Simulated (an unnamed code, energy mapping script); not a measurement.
# CsEuO2: energy mapping under LDA+U (6.6 eV) (isotropic strain to volume × 0.97), part 2 of 2

How strongly do the moments of CsEuO2 couple under LDA+U (6.6 eV)? The plan is to run several orders and fit a Heisenberg model.

LDA with U = 6.6 eV on Eu f, ortho-atomic projectors; plane waves, U on orthogonalised atomic orbitals unless named otherwise, collinear spin, no spin–orbit coupling.

So far. Step 3 (Parallel start in cell A (8 atoms)): The run ends ferromagnetic. Step 4 (Order 2: compensated +−, cell A of 8 atoms): The run ends antiferromagnetic, 1.57 meV a magnetic atom above the parallel order of its cell.

## (5) Order 3: parallel, cell B of 12 atoms

A new cell needs its own zero of energy.

The input, input.yaml:

```yaml
crystal:
  lattice:
    - [1.8039136039, -3.1244700147, 6.53e-08]
    - [-1.8039136039, -1.0414901475, -6.8333848321]
    - [7.2156544156, 6.2489400295, -1.307e-07]
  atoms:
    - { symbol: Cs, position: [0.0, 0.0, 0.0] }
    - { symbol: Cs, position: [0.666666667, 0.0, 0.333333333] }
    - { symbol: Cs, position: [0.333333333, 0.0, 0.666666667] }
    - { symbol: Eu, position: [0.833333333, 0.5, 0.666666667], spin: 7.0 }
    - { symbol: Eu, position: [0.5, 0.5, 0.0], spin: 7.0 }
    - { symbol: Eu, position: [0.166666667, 0.5, 0.333333333], spin: 7.0 }
    - { symbol: O, position: [0.925910908, 0.333198172, 0.851821816] }
    - { symbol: O, position: [0.592577575, 0.333198172, 0.185155149] }
    - { symbol: O, position: [0.259244241, 0.333198172, 0.518488483] }
    - { symbol: O, position: [0.740755759, 0.666801828, 0.481511517] }
    - { symbol: O, position: [0.407422425, 0.666801828, 0.814844851] }
    - { symbol: O, position: [0.074089092, 0.666801828, 0.148178184] }
magnetization:
  spin_polarized: true
kpoints:
  mp_grid: { grid: [7, 4, 7] }
hamiltonian:
  xc: lda
  hubbard:
    sites:
      - { species: Eu, l: f, u_eff: 6.6 }
      - { site: 3, l: f, u_eff: 6.6, starting_ns: [{ spin: up, occupation_matrix: eu2_major }, { spin: down, occupation_matrix: eu2_minor }] }
      - { site: 4, l: f, u_eff: 6.6, starting_ns: [{ spin: up, occupation_matrix: eu2_major }, { spin: down, occupation_matrix: eu2_minor }] }
      - { site: 5, l: f, u_eff: 6.6, starting_ns: [{ spin: up, occupation_matrix: eu2_major }, { spin: down, occupation_matrix: eu2_minor }] }
    projectors: ortho-atomic
    occupation_matrices:
      eu2_major:
        matrix:
          - [0.547, 0.0, 0.0, 0.0, 0.0, 0.0, -0.454]
          - [0.0, 0.999, 0.0, 0.0, 0.0, 0.0, 0.0]
          - [0.0, 0.0, 0.999, 0.0, 0.0, 0.0, 0.0]
          - [0.0, 0.0, 0.0, 0.999, 0.0, 0.0, 0.0]
          - [0.0, 0.0, 0.0, 0.0, 0.999, 0.0, 0.0]
          - [0.0, 0.0, 0.0, 0.0, 0.0, 0.999, 0.0]
          - [-0.454, 0.0, 0.0, 0.0, 0.0, 0.0, 0.543]
      eu2_minor:
        matrix:
          - [0.009, 0.0, 0.0, 0.0, 0.0, 0.0, 0.011]
          - [0.0, 0.005, 0.0, 0.0, -0.002, 0.0, 0.0]
          - [0.0, 0.0, 0.005, -0.002, 0.0, 0.0, 0.0]
          - [0.0, 0.0, -0.002, 0.012, 0.0, 0.0, 0.0]
          - [0.0, -0.002, 0.0, 0.0, 0.012, 0.0, 0.0]
          - [0.0, 0.0, 0.0, 0.0, 0.0, 0.006, 0.0]
          - [0.011, 0.0, 0.0, 0.0, 0.0, 0.0, 0.015]
scf:
  occupations: { method: fermi_dirac, width: 0.03 }
output:
  eigenvalues: true
```

Command:

```
> dft run input.yaml --threads 4 --pin off --max-ram 8192MiB --backend cpu --events-out ev --progress --plain --runs-dir out
```

Numbers of over 12 decimals in the logs are rounded to 6 here.

What it wrote:

```text
[...]
Crystal: 12 atoms, lattice volume = 231.089 Å³
Basis set: ecut = 420 eV, 4479 PW (Γ)
Bands: 81, of which v1, the nominal top of the filled ones, is band 57 counted from 1 (56 counted from 0)
Symmetry: 12 space group operations
[...]
k-points: 60 of 196
[...]
Starting moments: Σ|m| = 21 μB on 3 of 12 sites
[...]
k-point 0 ↑: bands = [... 53 lower, 7.3007, 7.3007, 7.5406, 7.5406, 7.8979, 7.8979, 8.3256, 8.3256, ... 20 higher]
  k-point 1 ↑: bands = [... 53 lower, 7.2744, 7.2911, 7.4799, 7.4915, 7.8263, 8.0145, 8.2439, 8.4740, ... 20 higher]
  k-point 2 ↑: bands = [... 53 lower, 7.2293, 7.2391, 7.3250, 7.4010, 7.8602, 8.1159, 8.2817, 8.4819, ... 20 higher]
  k-point 59 ↓: bands = [... 53 lower, 14.4332, 14.5561, 14.5838, 14.5991, 14.6682, 14.8066, 15.1182, 15.3079, ... 20 higher]
Occupation matrices written to <dir>
[key lines of the parts left out:]
SCF converged after 17 iterations
Magnetization: 18.0000 μB (66.0000 up, 48.0000 down)
Free energy (F): -45553.914848 eV
Fermi energy:    9.822886 eV
```

It took 2 min on 4 threads of Arm Neoverse V2, shared host; peak memory 2.1 GiB.

The run ends ferromagnetic. For each magnetic atom its energy differs from the parallel run of the first cell by 0.02 meV, an error that one common reference would have brought in.

## (6) Run 4 (uncompensated ++−; cell B, 12 atoms)

This order reverses 2.67 of the 6 neighbours at 3.61 Å, 4 of the 6 neighbours at 6.25 Å and 2.67 of the 6 neighbours at 7.14 Å, counted for an average magnetic atom.

Edit input.yaml of step 5 so:

```diff
@@ -11,3 +11,3 @@
     - { symbol: Eu, position: [0.5, 0.5, 0.0], spin: 7.0 }
-    - { symbol: Eu, position: [0.166666667, 0.5, 0.333333333], spin: 7.0 }
+    - { symbol: Eu, position: [0.166666667, 0.5, 0.333333333], spin: -7.0 }
     - { symbol: O, position: [0.925910908, 0.333198172, 0.851821816] }
@@ -29,3 +29,3 @@
       - { site: 4, l: f, u_eff: 6.6, starting_ns: [{ spin: up, occupation_matrix: eu2_major }, { spin: down, occupation_matrix: eu2_minor }] }
-      - { site: 5, l: f, u_eff: 6.6, starting_ns: [{ spin: up, occupation_matrix: eu2_major }, { spin: down, occupation_matrix: eu2_minor }] }
+      - { site: 5, l: f, u_eff: 6.6, starting_ns: [{ spin: up, occupation_matrix: eu2_minor }, { spin: down, occupation_matrix: eu2_major }] }
     projectors: ortho-atomic
```

What it wrote:

```text
[...]
Crystal: 12 atoms, lattice volume = 231.089 Å³
Basis set: ecut = 420 eV, 4479 PW (Γ)
Bands: 81, of which v1, the nominal top of the filled ones, is band 57 counted from 1 (56 counted from 0)
Symmetry: 4 space group operations
[...]
k-points: 60 of 196
[...]
Starting moments: Σ|m| = 21 μB on 3 of 12 sites
[...]
k-point 0 ↑: bands = [... 53 lower, 8.3209, 8.3240, 8.4261, 8.5879, 8.5960, 8.9089, 8.9314, 10.7685, ... 20 higher]
  k-point 1 ↑: bands = [... 53 lower, 8.2549, 8.4310, 8.4555, 8.5686, 8.6193, 8.8369, 8.9104, 10.7716, ... 20 higher]
  k-point 2 ↑: bands = [... 53 lower, 8.2925, 8.4569, 8.4872, 8.5807, 8.6660, 8.6690, 8.8544, 10.7796, ... 20 higher]
  k-point 59 ↓: bands = [... 53 lower, 8.6118, 10.7402, 11.7298, 12.1096, 12.8035, 13.9928, 14.3403, 14.4074, ... 20 higher]
Occupation matrices written to <dir>
[key lines of the parts left out:]
SCF converged after 20 iterations
Magnetization: 6.0000 μB (60.0000 up, 54.0000 down)
Free energy (F): -45553.911656 eV
Fermi energy:    9.772947 eV
```

Wall time 1.8 min (4 threads); peak memory 2.2 GiB; 6.9 min of CPU time.

The run ends ferrimagnetic, 1.06 meV a magnetic atom above the parallel order of its cell.

## (7) Order 5: parallel, cell C of 8 atoms

The parallel order again, as the reference for this cell.

The input, input.yaml:

```yaml
crystal:
  lattice:
    - [1.8039136039, -3.1244700147, 6.53e-08]
    - [3.6078272078, 0.0, 0.0]
    - [1.8039136039, -1.0414897198, 13.6667697295]
  atoms:
    - { symbol: Cs, position: [0.0, 0.0, 0.0] }
    - { symbol: Cs, position: [0.5, 0.5, 0.5] }
    - { symbol: Eu, position: [0.75, 0.75, 0.75], spin: 7.0 }
    - { symbol: Eu, position: [0.25, 0.25, 0.25], spin: 7.0 }
    - { symbol: O, position: [0.888866362, 0.888866362, 0.333400914] }
    - { symbol: O, position: [0.388866362, 0.388866362, 0.833400914] }
    - { symbol: O, position: [0.611133638, 0.611133638, 0.166599086] }
    - { symbol: O, position: [0.111133638, 0.111133638, 0.666599086] }
magnetization:
  spin_polarized: true
kpoints:
  mp_grid: { grid: [8, 8, 8] }
hamiltonian:
  xc: lda
  hubbard:
    sites:
      - { species: Eu, l: f, u_eff: 6.6 }
      - { site: 2, l: f, u_eff: 6.6, starting_ns: [{ spin: up, occupation_matrix: eu2_major }, { spin: down, occupation_matrix: eu2_minor }] }
      - { site: 3, l: f, u_eff: 6.6, starting_ns: [{ spin: up, occupation_matrix: eu2_major }, { spin: down, occupation_matrix: eu2_minor }] }
    projectors: ortho-atomic
    occupation_matrices:
      eu2_major:
        matrix:
          - [0.547, 0.0, 0.0, 0.0, 0.0, 0.0, -0.454]
          - [0.0, 0.999, 0.0, 0.0, 0.0, 0.0, 0.0]
          - [0.0, 0.0, 0.999, 0.0, 0.0, 0.0, 0.0]
          - [0.0, 0.0, 0.0, 0.999, 0.0, 0.0, 0.0]
          - [0.0, 0.0, 0.0, 0.0, 0.999, 0.0, 0.0]
          - [0.0, 0.0, 0.0, 0.0, 0.0, 0.999, 0.0]
          - [-0.454, 0.0, 0.0, 0.0, 0.0, 0.0, 0.543]
      eu2_minor:
        matrix:
          - [0.009, 0.0, 0.0, 0.0, 0.0, 0.0, 0.011]
          - [0.0, 0.005, 0.0, 0.0, -0.002, 0.0, 0.0]
          - [0.0, 0.0, 0.005, -0.002, 0.0, 0.0, 0.0]
          - [0.0, 0.0, -0.002, 0.012, 0.0, 0.0, 0.0]
          - [0.0, -0.002, 0.0, 0.0, 0.012, 0.0, 0.0]
          - [0.0, 0.0, 0.0, 0.0, 0.0, 0.006, 0.0]
          - [0.011, 0.0, 0.0, 0.0, 0.0, 0.0, 0.015]
scf:
  occupations: { method: fermi_dirac, width: 0.03 }
output:
  eigenvalues: true
```

What it wrote:

```text
[...]
Crystal: 8 atoms, lattice volume = 154.059 Å³
Basis set: ecut = 420 eV, 2973 PW (Γ)
Bands: 54, of which v1, the nominal top of the filled ones, is band 38 counted from 1 (37 counted from 0)
Symmetry: 24 space group operations
[...]
k-points: 65 of 512
[...]
Starting moments: Σ|m| = 14 μB on 2 of 8 sites
[...]
k-point 0 ↑: bands = [... 34 lower, 6.7923, 6.8362, 6.8362, 6.9585, 7.8848, 8.5678, 8.9727, 8.9727, ... 12 higher]
  k-point 1 ↑: bands = [... 34 lower, 6.7937, 6.8344, 6.8344, 6.9287, 7.9207, 8.5460, 8.9753, 8.9753, ... 12 higher]
  k-point 2 ↑: bands = [... 34 lower, 6.7985, 6.8297, 6.8297, 6.8525, 8.0140, 8.4829, 8.9836, 8.9836, ... 12 higher]
  k-point 64 ↓: bands = [... 34 lower, 13.8495, 14.4813, 14.5216, 14.7510, 14.9107, 14.9378, 15.1852, 15.3537, ... 12 higher]
Occupation matrices written to <dir>
[key lines of the parts left out:]
SCF converged after 18 iterations
Magnetization: 12.0000 μB (44.0000 up, 32.0000 down)
Free energy (F): -30369.276475 eV
Fermi energy:    9.827482 eV
```

The job ended after 53 s (4 threads; peak memory 1.2 GiB; 3.1 min of CPU time).

The run ends ferromagnetic. For each magnetic atom its energy differs from the parallel run of the first cell by 0.06 meV, an error that one common reference would have brought in.

## (8) Order 6: compensated +−, cell C of 8 atoms

This order reverses 0 of the 6 neighbours at 3.61 Å, 0 of the 6 neighbours at 6.25 Å and 6 of the 6 neighbours at 7.14 Å, counted for an average magnetic atom.

Edit input.yaml of step 7 so:

```diff
@@ -9,3 +9,3 @@
     - { symbol: Eu, position: [0.75, 0.75, 0.75], spin: 7.0 }
-    - { symbol: Eu, position: [0.25, 0.25, 0.25], spin: 7.0 }
+    - { symbol: Eu, position: [0.25, 0.25, 0.25], spin: -7.0 }
     - { symbol: O, position: [0.888866362, 0.888866362, 0.333400914] }
@@ -24,3 +24,3 @@
       - { site: 2, l: f, u_eff: 6.6, starting_ns: [{ spin: up, occupation_matrix: eu2_major }, { spin: down, occupation_matrix: eu2_minor }] }
-      - { site: 3, l: f, u_eff: 6.6, starting_ns: [{ spin: up, occupation_matrix: eu2_major }, { spin: down, occupation_matrix: eu2_minor }] }
+      - { site: 3, l: f, u_eff: 6.6, starting_ns: [{ spin: up, occupation_matrix: eu2_minor }, { spin: down, occupation_matrix: eu2_major }] }
     projectors: ortho-atomic
```

What it wrote:

```text
[...]
Crystal: 8 atoms, lattice volume = 154.059 Å³
Basis set: ecut = 420 eV, 2973 PW (Γ)
Bands: 54, of which v1, the nominal top of the filled ones, is band 38 counted from 1 (37 counted from 0)
Symmetry: 12 space group operations
[...]
k-points: 65 of 512
[...]
Starting moments: Σ|m| = 14 μB on 2 of 8 sites
[...]
k-point 1 ↑: bands = [... 34 lower, 8.5653, 8.5665, 9.0121, 9.0121, 10.8857, 12.4242, 12.5344, 13.1828, ... 12 higher]
  k-point 2 ↑: bands = [... 34 lower, 8.5666, 8.5666, 9.0111, 9.0111, 10.8838, 12.4514, 12.5337, 13.2490, ... 12 higher]
  k-point 64 ↓: bands = [... 34 lower, 8.0190, 8.0962, 8.3637, 8.5345, 10.7074, 12.9460, 13.5129, 13.9122, ... 12 higher]
Occupation matrices written to <dir>
[key lines of the parts left out:]
SCF converged after 17 iterations
Magnetization: 0.0000 μB (38.0000 up, 38.0000 down)
Free energy (F): -30369.276485 eV
Fermi energy:    9.824489 eV
```

The job ended after 38 s (4 threads; peak memory 1.2 GiB; 2.5 min of CPU time).

The run ends antiferromagnetic, 0.01 meV a magnetic atom below the parallel order of its cell.

## (9) Parallel start in cell D (8 atoms)

A new cell needs its own zero of energy.

This run holds the same structure in another cell (b 3.608 → 6.249 Å, c 13.825 → 7.144 Å, α 82.5 → 107.0°, β 82.5 → 90.0°, γ 60.0 → 90.0°).

The input, input.yaml:

```yaml
crystal:
  lattice:
    - [-1.8039136039, 3.1244700147, -6.53e-08]
    - [-5.4117408117, -3.1244700147, 6.53e-08]
    - [1.8039136039, 1.0414901475, 6.8333848321]
  atoms:
    - { symbol: Cs, position: [0.5, 0.5, 0.0] }
    - { symbol: Cs, position: [0.0, 0.0, 0.0] }
    - { symbol: Eu, position: [0.5, 0.0, 0.5], spin: 7.0 }
    - { symbol: Eu, position: [0.0, 0.5, 0.5], spin: 7.0 }
    - { symbol: O, position: [0.5, 0.722267276, 0.666801828] }
    - { symbol: O, position: [0.0, 0.222267276, 0.666801828] }
    - { symbol: O, position: [0.5, 0.277732724, 0.333198172] }
    - { symbol: O, position: [0.0, 0.777732724, 0.333198172] }
magnetization:
  spin_polarized: true
kpoints:
  mp_grid: { grid: [7, 5, 4] }
hamiltonian:
  xc: lda
  hubbard:
    sites:
      - { species: Eu, l: f, u_eff: 6.6 }
      - { site: 2, l: f, u_eff: 6.6, starting_ns: [{ spin: up, occupation_matrix: eu2_major }, { spin: down, occupation_matrix: eu2_minor }] }
      - { site: 3, l: f, u_eff: 6.6, starting_ns: [{ spin: up, occupation_matrix: eu2_major }, { spin: down, occupation_matrix: eu2_minor }] }
    projectors: ortho-atomic
    occupation_matrices:
      eu2_major:
        matrix:
          - [0.547, 0.0, 0.0, 0.0, 0.0, 0.0, -0.454]
          - [0.0, 0.999, 0.0, 0.0, 0.0, 0.0, 0.0]
          - [0.0, 0.0, 0.999, 0.0, 0.0, 0.0, 0.0]
          - [0.0, 0.0, 0.0, 0.999, 0.0, 0.0, 0.0]
          - [0.0, 0.0, 0.0, 0.0, 0.999, 0.0, 0.0]
          - [0.0, 0.0, 0.0, 0.0, 0.0, 0.999, 0.0]
          - [-0.454, 0.0, 0.0, 0.0, 0.0, 0.0, 0.543]
      eu2_minor:
        matrix:
          - [0.009, 0.0, 0.0, 0.0, 0.0, 0.0, 0.011]
          - [0.0, 0.005, 0.0, 0.0, -0.002, 0.0, 0.0]
          - [0.0, 0.0, 0.005, -0.002, 0.0, 0.0, 0.0]
          - [0.0, 0.0, -0.002, 0.012, 0.0, 0.0, 0.0]
          - [0.0, -0.002, 0.0, 0.0, 0.012, 0.0, 0.0]
          - [0.0, 0.0, 0.0, 0.0, 0.0, 0.006, 0.0]
          - [0.011, 0.0, 0.0, 0.0, 0.0, 0.0, 0.015]
scf:
  occupations: { method: fermi_dirac, width: 0.03 }
output:
  eigenvalues: true
```

What it wrote:

```text
[...]
Crystal: 8 atoms, lattice volume = 154.059 Å³
Basis set: ecut = 420 eV, 2977 PW (Γ)
Bands: 54, of which v1, the nominal top of the filled ones, is band 38 counted from 1 (37 counted from 0)
Symmetry: 8 space group operations
[...]
k-points: 44 of 140
[...]
Starting moments: Σ|m| = 14 μB on 2 of 8 sites
[...]
k-point 0 ↑: bands = [... 34 lower, 6.7923, 6.7923, 7.2131, 7.3461, 8.1798, 8.5678, 8.6981, 8.7360, ... 12 higher]
  k-point 1 ↑: bands = [... 34 lower, 6.8140, 6.8140, 7.2862, 7.4785, 8.0803, 8.2664, 8.4885, 8.6614, ... 12 higher]
  k-point 2 ↑: bands = [... 34 lower, 6.8362, 6.9585, 7.3680, 7.6246, 7.8848, 7.9906, 8.1956, 8.5789, ... 12 higher]
  k-point 43 ↓: bands = [... 34 lower, 14.1692, 14.3283, 14.4555, 14.4914, 14.6779, 14.8044, 15.2064, 15.3251, ... 12 higher]
Occupation matrices written to <dir>
[key lines of the parts left out:]
SCF converged after 17 iterations
Magnetization: 12.0000 μB (44.0000 up, 32.0000 down)
Free energy (F): -30369.276571 eV
Fermi energy:    9.826738 eV
```

The job ended after 36 s (4 threads; peak memory 0.98 GiB).

The run ends ferromagnetic. For each magnetic atom its energy differs from the parallel run of the first cell by 0.01 meV, an error that one common reference would have brought in.

## (10) Order 8: compensated +−, cell D of 8 atoms

This order reverses 4 of the 6 neighbours at 3.61 Å, 4 of the 6 neighbours at 6.25 Å and 4 of the 6 neighbours at 7.14 Å, counted for an average magnetic atom.

Edit input.yaml of step 9 so:

```diff
@@ -9,3 +9,3 @@
     - { symbol: Eu, position: [0.5, 0.0, 0.5], spin: 7.0 }
-    - { symbol: Eu, position: [0.0, 0.5, 0.5], spin: 7.0 }
+    - { symbol: Eu, position: [0.0, 0.5, 0.5], spin: -7.0 }
     - { symbol: O, position: [0.5, 0.722267276, 0.666801828] }
@@ -24,3 +24,3 @@
       - { site: 2, l: f, u_eff: 6.6, starting_ns: [{ spin: up, occupation_matrix: eu2_major }, { spin: down, occupation_matrix: eu2_minor }] }
-      - { site: 3, l: f, u_eff: 6.6, starting_ns: [{ spin: up, occupation_matrix: eu2_major }, { spin: down, occupation_matrix: eu2_minor }] }
+      - { site: 3, l: f, u_eff: 6.6, starting_ns: [{ spin: up, occupation_matrix: eu2_minor }, { spin: down, occupation_matrix: eu2_major }] }
     projectors: ortho-atomic
```

What it wrote:

```text
[...]
Crystal: 8 atoms, lattice volume = 154.059 Å³
Basis set: ecut = 420 eV, 2977 PW (Γ)
Bands: 54, of which v1, the nominal top of the filled ones, is band 38 counted from 1 (37 counted from 0)
Symmetry: 4 space group operations
[...]
k-points: 44 of 140
[...]
Starting moments: Σ|m| = 14 μB on 2 of 8 sites
[...]
k-point 1 ↑: bands = [... 34 lower, 8.4377, 8.5291, 8.7986, 8.8269, 10.7940, 11.6077, 12.5117, 13.5528, ... 12 higher]
  k-point 2 ↑: bands = [... 34 lower, 8.1332, 8.4508, 8.7593, 8.7850, 10.7640, 12.0111, 12.5350, 13.3131, ... 12 higher]
  k-point 43 ↓: bands = [... 34 lower, 8.3131, 8.4169, 8.5263, 8.5851, 10.7229, 11.7524, 11.8085, 13.9395, ... 12 higher]
Occupation matrices written to <dir>
[key lines of the parts left out:]
SCF converged after 18 iterations
Magnetization: 0.0000 μB (38.0000 up, 38.0000 down)
Free energy (F): -30369.273317 eV
Fermi energy:    9.752264 eV
```

Wall time 29 s (4 threads); peak memory 0.99 GiB; 1.9 min of CPU time.

The run ends antiferromagnetic, 1.63 meV a magnetic atom above the parallel order of its cell.

## (11) From energies to couplings

Each energy difference is a sum of couplings weighted by the pairs that the order reverses. A few near shells are fitted to the differences by least squares. Energies are those extrapolated to zero occupation width, not the free energies F.

The orders that converged (zero: parallel moments in the same cell):

| order | atoms | energy (meV a magnetic atom) | moments (μB) | moments kept as typed | opposed neighbours at 3.61, 6.25, 7.14 Å |
| --- | --- | --- | --- | --- | --- |
| parallel in cell A | 8 | 0.00 | 5.92 | yes | 0, 0, 0 |
| compensated +− in cell A | 8 | 1.57 | 5.92 | yes | 4, 4, 2 |
| parallel in cell B | 12 | 0.00 | 5.92 | yes | 0, 0, 0 |
| uncompensated ++− in cell B | 12 | 1.06 | 5.92 | yes | 2.67, 4, 2.67 |
| parallel in cell C | 8 | 0.00 | 5.92 | yes | 0, 0, 0 |
| compensated +− in cell C | 8 | -0.01 | 5.92 | yes | 0, 0, 6 |
| parallel in cell D | 8 | 0.00 | 5.92 | yes | 0, 0, 0 |
| compensated +− in cell D | 8 | 1.63 | 5.92 | yes | 4, 4, 4 |

The Heisenberg fit (each pair counts twice, positive J is ferromagnetic):

| pair | distance (Å) | neighbours | J (meV) |
| --- | --- | --- | --- |
| Eu–Eu | 3.61 | 6 | 0.201 |
| Eu–Eu | 6.25 | 6 | -9.1e-4 |
| Eu–Eu | 7.14 | 6 | 3.3e-4 |

These orders cannot tell some unfitted shells from fitted ones: the value at 3.61 Å holds J(3.61) − 2 J(7.22) − 2 J(8.78), the value at 6.25 Å holds J(6.25) + 2 J(7.22) + 2 J(8.78) and the value at 7.14 Å holds J(7.14) + 2 J(8.78); other unfitted shells add to the values wholly or in part. No temperature is drawn.

Adding the shell at 8.00 Å gives 0.20, -0.0042, 0.0032 and -0.0037 meV, an exact solve that tests nothing.

Limits of this fit: it ranks the two lowest orders otherwise than their energies do.

## (12) Beside the first set of runs

The first set of orders, under LDA+U (6.6 eV), isotropic strain to volume × 1, took 26 min of CPU time summed over its finished orders (seed run apart), these 29 min.

| quantity | this set | first set |
| --- | --- | --- |
| J at 3.61 Å (3.65 Å in the first set), meV | 0.201 | 0.220 |
| J at 6.25 Å (6.31 Å in the first set), meV | -9.1e-4 | -6.6e-4 |
| J at 7.14 Å (7.22 Å in the first set), meV | 3.3e-4 | 1.8e-4 |

The coupling that led in the first set goes from 0.220 to 0.201 meV.

## (13) Outcome

```
lowest order tried                                              : compensated +− in cell C
largest fitted value (a combination of shells), Eu–Eu at 3.61 Å : 0.201 meV
```

In words: Of the orders tried, CsEuO2 (isotropic strain to volume × 0.97) prefers the order “compensated +− in cell C” under LDA+U (6.6 eV), with 0 of 6 neighbours at 3.61 Å, 0 of 6 neighbours at 6.25 Å and 6 of 6 neighbours at 7.14 Å opposed. The margin is only 0.01 meV a magnetic atom, within reach of the numerical errors of such runs. The largest fitted value is 0.20 meV, at 3.61 Å. It is a combination of shells that these orders cannot split, so neither its size nor its sign can be laid on that pair alone. The orders also reverse pairs at 7.22 and 8.00 Å, which are not fitted, so the fitted values hold their part too. With 4 differences for 3 couplings the fit misses by 0.028 meV at most, a small part of the spread. Moments change by under 0.1 % against the parallel run of the same cell, so their size stays put. With a near shell that the orders cannot separate, no temperature is given. A spin of about 6 μB marks Eu³⁺ (4f⁶), whose orbital moment cancels the spin once spin–orbit coupling acts (J = 0), so a spin-only order is wrong in kind for the real crystal.

[Logs and program files are shortened in this print: banners, set-up blocks, solver, clock and traceback lines can be left out without a mark of their own.]

[Logs are printed without paths, hosts, clocks, repeated set-up lines and the standing remarks that a program may print on its own settings, such as how far it seeks lower states.]

[Hosts, paths, dates, database ids (printed as entryN), source tags and the programs' standing remarks are cut or masked in the printed files.]

[Where a cell is said to come from a database of computed structures, the database is the Materials Project.]
